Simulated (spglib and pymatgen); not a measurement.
```yaml
crystal:
  lattice:
    - [3.52913, -2.21584, 0.00000]
    - [3.52913, 2.21584, 0.00000]
    - [-2.38547, 0.00000, 7.41439]
  atoms:
    - { symbol: Sr, position: [0.17883, 0.82117, 0.75000] }
    - { symbol: Sr, position: [0.82117, 0.17883, 0.25000] }
    - { symbol: C, position: [0.42227, 0.12839, 0.55761] }
    - { symbol: C, position: [0.57773, 0.87161, 0.44239] }
    - { symbol: C, position: [0.87161, 0.57773, 0.94239] }
    - { symbol: C, position: [0.12839, 0.42227, 0.05761] }
```

**Question.** Convert this structure to an XYZ file.

**Answer.** 
```xyz
6
Lattice="3.5291 -2.2158 0.0000 3.5291 2.2158 0.0000 -2.3855 0.0000 7.4144" Properties=species:S:1:pos:R:3 pbc="T T T"
Sr     1.7400     1.4233     5.5608
Sr     2.9328    -1.4233     1.8536
C      0.6132    -0.6512     4.1343
C      4.0596     0.6512     3.2801
C      2.8669    -0.6512     6.9872
C      1.8059     0.6512     0.4271
```

Structure: Materials Project mp-10497, relaxed with DFT. Worked out with spglib and pymatgen to 0.01 Å.
